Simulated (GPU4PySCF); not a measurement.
Hf(Cp)2(Me)2 (C12H16Hf), SMILES [CH3][Hf+2][CH3].c1cc[cH-]c1.c1cc[cH-]c1 (of its parts, which are bonded in the computed structure), neutral, multiplicity 1. Atoms are numbered in the order given.

```xyz
29

Hf     0.1385     0.0470     0.0392
C     -0.6647    -1.3854     1.9951
C     -1.6792    -1.4078     1.0103
C     -2.2268    -0.1013     0.9183
C     -1.5431     0.7225     1.8402
C     -0.5747    -0.0695     2.4986
H     -0.0485    -2.2207     2.2911
H     -1.9976    -2.2723     0.4462
H     -3.0331     0.2046     0.2680
H     -1.7110     1.7776     1.9976
H      0.1322     0.2793     3.2373
C     -0.7348    -0.9277    -2.1224
C      0.6718    -1.0162    -2.2213
C      1.1883     0.2980    -2.2855
C      0.1039     1.2010    -2.2391
C     -1.0875     0.4475    -2.1290
H     -1.4221    -1.7591    -2.0663
H      1.2541    -1.9256    -2.2214
H      2.2340     0.5654    -2.3307
H      0.1751     2.2779    -2.2568
H     -2.0897     0.8476    -2.0834
C      0.9134     2.1118     0.5535
H      1.1905     2.1669     1.6127
H      0.2006     2.9247     0.3702
H      1.8095     2.3377    -0.0370
C      2.0119    -1.1100     0.5691
H      1.9279    -2.1960     0.4420
H      2.2816    -0.9340     1.6174
H      2.8551    -0.7833    -0.0504
```
Charge 0, spin multiplicity 1.

Geometry: r2SCAN-D4/def2-TZVP. The spin state was assumed, not searched. The isomer is the one that the SMILES or the coordinates give; other isomers of the formula were not compared. The def2 effective core potentials stand for the cores of Hf; spin–orbit coupling is left out.

Two levels are set side by side: PBE-D3(BJ)/def2-TZVP (GPU4PySCF) and r2SCAN-D4/def2-TZVP (GPU4PySCF). Each level has its own optimised geometry; the coordinates shown are those of the second. Frequencies come from the Hessian of GPU4PySCF at each geometry. Differences are taken from unrounded values.

```json
[
 {"quantity": "mean bond length (Å)", "r2SCAN-D4": "1.618"},
 {"quantity": "bond Hf1–C2 (Å)", "r2SCAN-D4": "2.554"},
 {"quantity": "bond Hf1–C3 (Å)", "r2SCAN-D4": "2.523"},
 {"quantity": "bond Hf1–C4 (Å)", "r2SCAN-D4": "2.528"},
 {"quantity": "bond Hf1–C5 (Å)", "r2SCAN-D4": "2.555"},
 {"quantity": "bond Hf1–C6 (Å)", "r2SCAN-D4": "2.563"},
 {"quantity": "bond Hf1–C12 (Å)", "r2SCAN-D4": "2.527"},
 {"quantity": "bond Hf1–C13 (Å)", "r2SCAN-D4": "2.554"},
 {"quantity": "bond Hf1–C14 (Å)", "r2SCAN-D4": "2.563"},
 {"quantity": "bond Hf1–C15 (Å)", "r2SCAN-D4": "2.554"},
 {"quantity": "bond Hf1–C16 (Å)", "r2SCAN-D4": "2.523"},
 {"quantity": "bond Hf1–C22 (Å)", "r2SCAN-D4": "2.265"},
 {"quantity": "bond Hf1–C26 (Å)", "r2SCAN-D4": "2.265"},
 {"quantity": "bond C2–C3 (Å)", "r2SCAN-D4": "1.414"},
 {"quantity": "bond C2–C6 (Å)", "r2SCAN-D4": "1.412"},
 {"quantity": "bond C3–C4 (Å)", "r2SCAN-D4": "1.420"},
 {"quantity": "bond C4–C5 (Å)", "r2SCAN-D4": "1.413"},
 {"quantity": "highest harmonic wavenumber (cm⁻¹)", "r2SCAN-D4": "3251"},
 {"quantity": "mean harmonic wavenumber (cm⁻¹)", "r2SCAN-D4": "1283"},
 {"quantity": "zero-point energy (kcal/mol)", "r2SCAN-D4": "148.55"}
]
```

Problem. What does PBE-D3(BJ) give, and how far is it from r2SCAN-D4? (An estimate is asked for; the answer gives what the named calculation found.)

Solution. 
```csv
quantity,PBE-D3(BJ),PBE-D3(BJ) minus r2SCAN-D4
mean bond length (Å),1.623,0.005
bond Hf1–C2 (Å),2.555,0.001
bond Hf1–C3 (Å),2.523,0.001
bond Hf1–C4 (Å),2.524,-0.004
bond Hf1–C5 (Å),2.556,0.001
bond Hf1–C6 (Å),2.567,0.003
bond Hf1–C12 (Å),2.524,-0.003
bond Hf1–C13 (Å),2.556,0.001
bond Hf1–C14 (Å),2.567,0.004
bond Hf1–C15 (Å),2.555,0.001
bond Hf1–C16 (Å),2.523,0.001
bond Hf1–C22 (Å),2.271,0.007
bond Hf1–C26 (Å),2.271,0.006
bond C2–C3 (Å),1.419,0.005
bond C2–C6 (Å),1.418,0.007
bond C3–C4 (Å),1.425,0.006
bond C4–C5 (Å),1.419,0.007
highest harmonic wavenumber (cm⁻¹),3190,-62
mean harmonic wavenumber (cm⁻¹),1253,-30
zero-point energy (kcal/mol),145.06,-3.49
```
